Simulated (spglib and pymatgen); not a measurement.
Space group Cmc2₁ (No. 36); a = 11.6300 Å, b = 6.7442 Å, c = 5.9639 Å, α = 90.00°, β = 90.00°, γ = 90.00°

```json
[
 {"atom": "Li", "site": "8b", "symmetry": "1", "x": "0.3336", "y": "0.1570", "z": "0.0089"},
 {"atom": "Si", "site": "4a", "symmetry": "m..", "x": "0.0000", "y": "0.1652", "z": "0.9970"},
 {"atom": "S", "site": "8b", "symmetry": "1", "x": "0.3489", "y": "0.1912", "z": "0.4104"},
 {"atom": "S", "site": "4a", "symmetry": "m..", "x": "0.0000", "y": "0.1386", "z": "0.3691"}
]
```

Q: How many optical modes are there at Γ, of which symmetry, and which show in IR and Raman spectra?

A: Point group mm2, 12 atoms in the primitive cell, 36 modes. Γ = 10A1 + 8A2 + 8B1 + 10B2. Acoustic: A1 + B1 + B2. IR active: 9A1 + 7B1 + 9B2. Raman active: 9A1 + 8A2 + 7B1 + 9B2. Silent: none. (Labels as in phonopy's character tables, standard setting.)

Coordinates from mp-1210789 of the Materials Project (computed, not measured). Analysis: spglib and pymatgen, 0.01 Å.
